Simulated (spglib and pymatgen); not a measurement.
## Cr₃B₄ in Immm

Space group Immm (No. 71); a = 2.898 Å, b = 2.925 Å, c = 12.973 Å, α = 90.00°, β = 90.00°, γ = 90.00°

```
atom  site  symmetry       x       y       z
----  ----  --------  ------  ------  ------
Cr      4i       mm2  0.0000  0.0000  0.1858
Cr      2d       mmm  0.0000  0.5000  0.0000
B       4j       mm2  0.5000  0.0000  0.0664
B       4i       mm2  0.0000  0.0000  0.3596
```

Task: Describe the stacking of atomic layers parallel to (100) and the surface mesh of an ideal cut.

Result: Surface mesh 2.925 Å × 12.973 Å, angle 90.0°, area 37.94 Å². The stacking repeats (up to a lateral shift) every 1.449 Å. Layers (atoms within 0.1 Å grouped), per mesh:

```tsv
layer	height (Å)	atoms	gap to next (Å)
1	0.00	B4 Cr3	1.45
```

Structure: Materials Project mp-889, relaxed with DFT. Worked out with spglib and pymatgen to 0.01 Å.
